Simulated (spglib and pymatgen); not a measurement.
Space group P-1 (No. 2); a = 3.654 Å, b = 4.968 Å, c = 6.796 Å, α = 76.73°, β = 85.37°, γ = 74.00°

| atom | site | symmetry | x | y | z |
|---|---|---|---|---|---|
| V | 2i | 1 | 0.1989 | 0.5609 | 0.6760 |
| Cu | 1a | -1 | 0.0000 | 0.0000 | 0.0000 |
| O | 2i | 1 | 0.9331 | 0.1200 | 0.2508 |
| O | 2i | 1 | 0.2695 | 0.2906 | 0.8840 |
| O | 2i | 1 | 0.2852 | 0.4451 | 0.4059 |

Problem. List the strongest reflections for neutron radiation (λ = 1.5401 Å).

Solution. Simulated powder pattern, neutron, λ = 1.5401 Å (kinematic, ideal powder, no thermal factors, coherent scattering alone; the 30 strongest lines at most, above 1 %, up to 2θ = 90°):

```csv
2θ (°),d (Å),I/Imax (%),hkl
13.37,6.613,36,(001)
20.78,4.270,43,(011)
25.33,3.512,41,(100)
25.62,3.473,56,(0 -1 1)
28.52,3.126,34,(101)
35.28,2.541,47,(112)
35.82,2.504,100,(1 -1 0)
36.52,2.458,43,(0 -1 2)
36.95,2.430,35,(102)
37.67,2.385,68,(-1 0 2)
38.01,2.365,34,(021)
39.73,2.266,63,(1 -1 1)
40.32,2.234,57,(120)
41.30,2.184,38,(013)
45.57,1.989,69,(1 2 -1)
45.63,1.986,45,(113)
50.38,1.809,75,(210)
50.39,1.809,50,(023)
54.68,1.677,53,(014)
60.89,1.520,31,(2 2 -1)
61.48,1.507,43,(104)
62.68,1.481,49,(-1 2 3)
63.93,1.455,31,(133)
64.41,1.445,58,(0 -3 1)
67.69,1.383,56,(1 1 -4)
69.52,1.351,32,(2 -1 2)
74.22,1.276,47,(233)
79.22,1.208,31,(2 -2 1)
80.42,1.193,44,(-2 0 4)
88.87,1.100,31,(323)
```

Coordinates from mp-2234110 of the Materials Project (computed, not measured). By spglib and pymatgen, symprec 0.01 Å.
